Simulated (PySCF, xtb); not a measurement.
W(O)(S)(Cl)(SH) (ClHOS₂W), SMILES [O]=[W](=[S])([SH])[Cl], multiplicity 1. Other conformers were not sampled.

Harmonic wavenumbers (cm⁻¹) from GFN2-xTB (xtb) at its own minimum, in rising order: 97, 117, 128, 158, 191, 209, 312, 359, 499, 515, 864, 2330.

**Question.** What does PBE-D3(BJ)/def2-SVP (PySCF) give at its own minimum? (Estimate from the structure and the level; the computed values follow.)

**Answer.** 110, 131, 140, 188, 249, 303, 385, 400, 530, 591, 982, 2595. Paired by order, the mean absolute difference is 69 cm⁻¹ and the zero-point energies are 8.3 and 9.4 kcal/mol.
